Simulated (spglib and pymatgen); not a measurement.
**Ho₃Si₂(SnRh₃)₃ in P-62m**

Space group P-62m (No. 189); a = b = 9.8189 Å, c = 3.5037 Å, α = β = 90.00°, γ = 120.00°

| atom | site | symmetry | x | y | z |
|---|---|---|---|---|---|
| Ho | 3g | m2m | 0.5999 | 0.5999 | 0.5000 |
| Si | 2d | -6.. | 0.3333 | 0.6667 | 0.5000 |
| Sn | 3g | m2m | 0.2394 | 0.2394 | 0.5000 |
| Rh | 6j | m.. | 0.2986 | 0.4827 | 0.0000 |
| Rh | 3f | m2m | 0.0000 | 0.1655 | 0.0000 |

Q: Generate every atomic position in the conventional cell.

A: 17 atoms, in fractional coordinates:

```
atom       x       y       z
----  ------  ------  ------
Ho    0.0000  0.4001  0.5000
Ho    0.4001  0.0000  0.5000
Ho    0.5999  0.5999  0.5000
Si    0.3333  0.6667  0.5000
Si    0.6667  0.3333  0.5000
Sn    0.0000  0.7606  0.5000
Sn    0.2394  0.2394  0.5000
Sn    0.7606  0.0000  0.5000
Rh    0.1841  0.7014  0.0000
Rh    0.2986  0.4827  0.0000
Rh    0.4827  0.2986  0.0000
Rh    0.5173  0.8159  0.0000
Rh    0.7014  0.1841  0.0000
Rh    0.8159  0.5173  0.0000
Rh    0.0000  0.1655  0.0000
Rh    0.1655  0.0000  0.0000
Rh    0.8345  0.8345  0.0000
```

Structure: Materials Project mp-1105133, relaxed with DFT. (spglib and pymatgen; tolerance 0.01 Å.)
